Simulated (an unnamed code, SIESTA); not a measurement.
A SIESTA input for a self-consistent single point of NaLi3 (P1, 8 atoms in the cell) (DFT, GGA PBEsol, numerical atomic orbitals DZP, PseudoDojo PBEsol standard norm-conserving potentials (rewritten from UPF to PSML)):

```
# files in the folder: Na.psml Li.psml (PseudoDojo PBEsol standard)
SystemName  NaLi3
SystemLabel NaLi3

NumberOfAtoms                8
NumberOfSpecies              2
%block ChemicalSpeciesLabel
  1 11 Na
  2 3 Li
%endblock ChemicalSpeciesLabel
LatticeConstant              1.0 Ang
%block LatticeVectors
     6.545170000    0.000000000    0.000000000
    -3.272585000    5.668283000    0.000000000
     0.000000000    0.000000000    5.393970000
%endblock LatticeVectors
AtomicCoordinatesFormat      Fractional
%block AtomicCoordinatesAndAtomicSpecies
     0.335780000    0.675954000    0.742452000  1
     0.677043000    0.334109000    0.249233000  1
     0.156187000    0.323006000    0.244373000  2
     0.845287000    0.679749000    0.761056000  2
     0.835501000    0.155368000    0.748064000  2
     0.157195000    0.837668000    0.249251000  2
     0.682109000    0.840289000    0.245540000  2
     0.310898000    0.153858000    0.760032000  2
%endblock AtomicCoordinatesAndAtomicSpecies

XC.functional                GGA
XC.authors                   PBEsol
PAO.BasisSize                DZP
PAO.EnergyShift              0.005 Ry
PAO.Polarization.NonPerturbative true
MeshCutoff                   300 Ry
%block kgrid.MonkhorstPack
    4   0   0  0.0
    0   4   0  0.0
    0   0   5  0.0
%endblock kgrid.MonkhorstPack
OccupationFunction           FD
ElectronicTemperature        0.1 eV

MaxSCFIterations             150
SCF.Mixer.Method             Pulay
SCF.Mixer.Weight             0.2
SCF.Mixer.History            8
SCF.DM.Tolerance             1.0E-05
Diag.ParallelOverK           true
WriteForces                  true
Charge.Mulliken              end
```

Question: Give the unnamed-code input for the same structure, mesh, smearing and functional.

Answer: One input that does it (others would too):

Input for the unnamed code:
```yaml
# NaLi3
crystal:
  lattice:
    - [6.545170, 0.000000, 0.000000]
    - [-3.272585, 5.668283, 0.000000]
    - [0.000000, 0.000000, 5.393970]
  atoms:
    - { symbol: Na, position: [0.335780, 0.675954, 0.742452] }
    - { symbol: Na, position: [0.677043, 0.334109, 0.249233] }
    - { symbol: Li, position: [0.156187, 0.323006, 0.244373] }
    - { symbol: Li, position: [0.845287, 0.679749, 0.761056] }
    - { symbol: Li, position: [0.835501, 0.155368, 0.748064] }
    - { symbol: Li, position: [0.157195, 0.837668, 0.249251] }
    - { symbol: Li, position: [0.682109, 0.840289, 0.245540] }
    - { symbol: Li, position: [0.310898, 0.153858, 0.760032] }
basis:
  ecutwfc: 420.0
kpoints:
  mp_grid: { grid: [4, 4, 5] }
hamiltonian:
  xc: pbesol
  pseudopotentials: { paw: { folder: ./paw }, kind: paw }
scf:
  occupations: { method: fermi_dirac, width: 0.1 }
output:
  forces: true
  eigenvalues: true
  stress: true
```

Basis, cutoffs, solver keys and any potentials are the target program's own. This input uses DFT, PBEsol, plane waves, PAW files made with PBE.

The starting cell comes from a database of computed structures (which also holds hypothetical and non-ambient phases and stackings), without a prior relaxation at this level. Its atoms were displaced at random from the sites of space group no. 194.
